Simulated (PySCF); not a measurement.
C₅H₁₁ (SMILES [CH2]CCCC), doublet, geometry from GFN2-xTB. Base run: MP2/3-21G run with PySCF.

Input for PySCF:
```python
from pyscf import gto, scf, mp

mol = gto.Mole()
mol.atom = '''
    C    -1.86322084   -0.26249423    0.81633593
    C    -0.98166494    0.83254935    0.38076256
    C    -0.16223408    0.47199011   -0.86724929
    C     0.79874315   -0.69281539   -0.62707033
    C     1.97056503   -0.32541017    0.27536823
    H    -2.04954554   -0.44739525    1.85550543
    H    -2.40029132   -0.84043383    0.08905334
    H    -1.58444871    1.72046316    0.12459824
    H    -0.32066128    1.13388378    1.19589314
    H    -0.85335877    0.20063816   -1.66841816
    H     0.40285723    1.34766018   -1.19473533
    H     0.24190779   -1.52052792   -0.18170466
    H     1.18863768   -1.02981834   -1.59067616
    H     2.65618177   -1.16518317    0.36401183
    H     2.51746774    0.52111854   -0.13539365
    H     1.62812360   -0.06332318    1.27298319
'''
mol.basis = '3-21g'
mol.spin = 1
mol.verbose = 4
mol.build()

mf = scf.UHF(mol)
mf.kernel()

pt = mp.MP2(mf)
pt.kernel()
print('E(MP2) = %.10f' % pt.e_tot)
mf.analyze()
```

The base run was repeated with changes; each row names its change, and settings that it needs were set with it.

| change | ΔE vs base (kcal/mol) | SCF-reference <S^2> | SCF cycles | outcome |
|---|---|---|---|---|
| base | 0.000 | 0.763 | 12 | converged |
| charge = 0; multiplicity = 4 | - | - | 50 | not converged |
| charge = -1; multiplicity = 1 | 54.46 | 0.000 | 9 | converged |
| charge = 1; multiplicity = 1 | 179.3 | 0.000 | 10 | converged |
| charge = 0; multiplicity = 6 | 535.5 | 8.771 | 42 | converged |
| charge = 1; multiplicity = 3 | - | - | 50 | not converged |
| charge = 2; multiplicity = 2 | 550.8 | 0.760 | 42 | converged |

Open shells are given as the SCF converged; they aren't shown to be the lowest states, and a large step between rows can be another state.

All states are at the same geometry, so the differences are vertical. Another spin state of an ion may lie lower. Anions depend strongly on diffuse functions, and one that lies above the neutral species isn't bound at this level. A row whose <S^2> is well above S(S+1) is a mixture of spin states.
